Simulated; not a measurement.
**CdSe: a form to analyse**

```yaml
crystal:
  lattice:
    - [3.97936, 0.00000, 0.00000]
    - [-1.98968, 3.44622, 0.00000]
    - [0.00000, 0.00000, 3.56464]
  atoms:
    - { symbol: Cd, position: [0.00000, 0.00000, 0.00000] }
    - { symbol: Se, position: [0.66667, 0.33333, 0.50000] }
```

Convert this structure to an XYZ file.


```xyz
2
Lattice="3.9794 0.0000 0.0000 -1.9897 3.4462 0.0000 0.0000 0.0000 3.5646" Properties=species:S:1:pos:R:3 pbc="T T T"
Cd     0.0000     0.0000     0.0000
Se     1.9897     1.1487     1.7823
```

The structure was relaxed: PBE, not spin-polarised, no dispersion term. This is a model phase: the elements were set into a structure type, and it need not exist. (spglib and pymatgen; tolerance 0.01 Å.)
